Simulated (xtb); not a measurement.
H5NbO5, SMILES [OH][Nb]([OH])([OH])([OH])[OH], multiplicity 1. All values are semi-empirical tight-binding results from xtb (GFN2-xTB unless named), good for trends rather than for accurate numbers. The structure is a stationary point at GFN2-xTB. The multiplicity is an assumed one; other spin states were not compared. Other conformers were not sampled.

For metal compounds this method's bond lengths and energies can be far off.

Question: Estimate the properties. (An estimate is asked for; the answer gives what the named calculation found.)

Answer: 
```yaml
point_group_as_xtb_finds_it: Cs
orbital_gap: 4.99 eV
zero_point_energy: 37.3 kcal/mol
G − E(el) at 298.15 K (modified RRHO): 15.5 kcal/mol
```
